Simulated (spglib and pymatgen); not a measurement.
HfAu: tetragonal, a = 3.4839 Å, b = 3.4839 Å, c = 6.3205 Å, α = 90.00°, β = 90.00°, γ = 90.00°.

Question: Compute d for (3 -1 3) and (-1 -2 3) and their interplanar angle.

Answer: d(3 -1 3) = 0.976 Å, d(-1 -2 3) = 1.253 Å, angle between normals 79.9°; both lie in the zone [3 -12 -7].

Question: Give the spacings of the planes (301) and (011) and the angle between them.

Answer: d(301) = 1.142 Å, d(011) = 3.051 Å, angle between normals 85.0°; both lie in the zone [-1 -3 3].

Question: Compute d for (3 -1 -1) and (3 -2 2) and their interplanar angle.

Answer: d(3 -1 -1) = 1.085 Å, d(3 -2 2) = 0.924 Å, angle between normals 30.8°; both lie in the zone [-4 -9 -3].

Coordinates from mp-1007755 of the Materials Project (computed, not measured). By spglib and pymatgen, symprec 0.01 Å.
